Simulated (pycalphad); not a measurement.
CALPHAD calculation (pycalphad, COST 507 light-alloy database (1999)), 1 atm. These are 1990s assessments: newer ones move some temperatures and phases. Amounts are mole fractions of atoms.

Task: Give the equilibrium state of Cu-31.2Cr (at.%) at 1000 K.

Result: 
```
T = 1000.00 K, P = 101325 Pa, N = 1 mol of atoms
G = -43321 J/mol, H = 19041 J/mol, S = 62.36 J/(mol K)  (SER reference)
chemical potentials (J/mol): Cu -46326, Cr -36694
phase             fraction      x(Cu)      x(Cr)
FCC_A1              0.6883     0.9996   0.000396
BCC_A2              0.3117   2.56e-11     1.0000
```

Task: Give the equilibrium state of Cu-31.2Cr (at.%) at 1500 K.

Result: 
```
T = 1500.00 K, P = 101325 Pa, N = 1 mol of atoms
G = -79054 J/mol, H = 45807 J/mol, S = 83.24 J/(mol K)  (SER reference)
chemical potentials (J/mol): Cu -83865, Cr -68444
phase             fraction      x(Cu)      x(Cr)
LIQUID              0.7160     0.9609     0.0391
BCC_A2              0.2840   7.91e-08     1.0000
```

FCC_A1 is fcc; BCC_A2 is bcc.
